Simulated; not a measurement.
Diatomics of Be, each in the spin that came lowest. No spin–orbit coupling or, up to Kr, relativity; singlets restricted; seven-point fits.

Comparison levels: CCSD(T)/CBS(aug-cc-pV(T+d)Z, aug-cc-pV(Q+d)Z) for BeCl (2S+1 = 2); CCSD(T)/CBS(aug-cc-pVQZ, aug-cc-pV5Z) for Be2 (2S+1 = 1); CCSD(T)/CBS(aug-cc-pVTZ, aug-cc-pVQZ) for BeN (2S+1 = 4); CCSD(T)/def2-QZVPP for BeAl (2S+1 = 2). Frozen inner cores. CBS: X⁻³ on the correlation energy. It has limits of its own.

Programs: unnamed code.

```json
[
 {"system": "BeN (2S+1 = 4)", "B3LYP/def2-TZVPP": "933", "B97M-V/def2-TZVPP": "918", "PBE/def2-TZVPP": "905", "SVWN5/def2-TZVPP": "922", "comparison level": "940"},
 {"system": "Be2 (2S+1 = 1)", "B3LYP/def2-TZVPP": "278", "B97M-V/def2-TZVPP": "293", "PBE/def2-TZVPP": "347", "SVWN5/def2-TZVPP": "368", "comparison level": "___"},
 {"system": "BeAl (2S+1 = 2)", "B3LYP/def2-TZVPP": "379", "B97M-V/def2-TZVPP": "407", "PBE/def2-TZVPP": "404", "SVWN5/def2-TZVPP": "418", "comparison level": "387"},
 {"system": "BeCl (2S+1 = 2)", "B3LYP/def2-TZVPP": "817", "B97M-V/def2-TZVPP": "829", "PBE/def2-TZVPP": "809", "SVWN5/def2-TZVPP": "826", "comparison level": "___"}
]
```

### Question
Values are the harmonic frequency ω_e in cm⁻¹. Some entries are withheld; supply them.

### Answer

- BeCl (2S+1 = 2), comparison level: 843
- Be2 (2S+1 = 1), comparison level: 233

Coupled-cluster runs raised doubts (unstable or contaminated determinant, T1, other roots) for Be2 (2S+1 = 1).
